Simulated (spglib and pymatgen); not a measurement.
# K$_{2}$LiRhF$_{6}$: one structure

Space group Fm-3m (No. 225); a = b = c = 8.0118 Å, α = β = γ = 90.00°

```json
[
 {"atom": "K", "site": "8c", "symmetry": "-43m", "x": "0.2500", "y": "0.2500", "z": "0.2500"},
 {"atom": "Li", "site": "4b", "symmetry": "m-3m", "x": "0.5000", "y": "0.5000", "z": "0.5000"},
 {"atom": "Rh", "site": "4a", "symmetry": "m-3m", "x": "0.0000", "y": "0.0000", "z": "0.0000"},
 {"atom": "F", "site": "24e", "symmetry": "4m.m", "x": "0.0000", "y": "0.0000", "z": "0.2480"}
]
```

Problem. Which lines does a powder of this crystal give with Ag Kα radiation (λ = 0.560885 Å)?

Solution. Simulated powder pattern, Ag Kα, λ = 0.560885 Å (kinematic, ideal powder, no thermal factors, no anomalous dispersion; the 30 strongest lines at most, above 1 %, up to 2θ = 30°):

| 2θ (°) | d (Å) | I/Imax (%) | hkl |
|---|---|---|---|
| 6.95 | 4.626 | 98 | (111) |
| 8.03 | 4.006 | 24 | (200) |
| 11.36 | 2.833 | 100 | (220) |
| 13.33 | 2.416 | 57 | (311) |
| 13.93 | 2.313 | 12 | (222) |
| 16.10 | 2.003 | 76 | (400) |
| 17.55 | 1.838 | 25 | (331) |
| 18.01 | 1.791 | 12 | (420) |
| 19.75 | 1.635 | 42 | (422) |
| 20.96 | 1.542 | 21 | (511)+(333) |
| 22.84 | 1.416 | 47 | (440) |
| 23.90 | 1.354 | 21 | (531) |
| 24.25 | 1.335 | 5.8 | (442)+(600) |
| 25.58 | 1.267 | 19 | (620) |
| 26.54 | 1.222 | 7.3 | (533) |
| 26.85 | 1.208 | 1.8 | (622) |
| 28.07 | 1.156 | 15 | (444) |
| 28.95 | 1.122 | 11 | (551)+(711) |
| 29.24 | 1.111 | 2.4 | (640) |

Structure: Materials Project mp-1111665, relaxed with DFT. By spglib and pymatgen, symprec 0.01 Å.
